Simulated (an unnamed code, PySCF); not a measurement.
This PySCF input computes a CAM-B3LYP/def2-TZVPD energy:

```python
from pyscf import gto, scf, dft

mol = gto.M(
    atom='''
    Si   -1.06488950   -0.03008857    0.17411928
    Si    1.06488950    0.03008857   -0.17411928
    H    -1.88454236    1.15411193   -0.15952218
    H    -1.79365722   -1.30036191   -0.02782494
    H     1.88454236   -1.15411193    0.15952218
    H     1.79365722    1.30036191    0.02782494
    ''',
    basis='def2-tzvpd',
    charge=0,
    spin=0,
    verbose=4,
)

mf = dft.RKS(mol, xc='camb3lyp').density_fit(auxbasis='def2-universal-jkfit')
mf.grids.level = 3
mf.conv_tol = 1e-9
mf.max_cycle = 100
mf.max_memory = 1500
mf.kernel()
if not mf.converged:
    mf = mf.newton()
    mf.kernel(mf.make_rdm1())
mf.analyze()
```

**Question.** Write an input for the same energy in the unnamed code and say what it gives.

**Answer.** 
Input for the unnamed code:
```yaml
crystal:
  periodic: [false, false, false]
  atoms:
    - {symbol: Si, position_ang: [-1.06488950, -0.03008857, 0.17411928]}
    - {symbol: Si, position_ang: [1.06488950, 0.03008857, -0.17411928]}
    - {symbol: H, position_ang: [-1.88454236, 1.15411193, -0.15952218]}
    - {symbol: H, position_ang: [-1.79365722, -1.30036191, -0.02782494]}
    - {symbol: H, position_ang: [1.88454236, -1.15411193, 0.15952218]}
    - {symbol: H, position_ang: [1.79365722, 1.30036191, 0.02782494]}
basis:
  gaussian:
    orbitals: def2-TZVPD
hamiltonian:
  xc: {name: CAM-B3LYP}
output: {forces: true}
```
It gives -581.33598 Eh, and PySCF -581.33606 Eh, a difference of 0.08 mEh, from the treatment of integrals and grids.
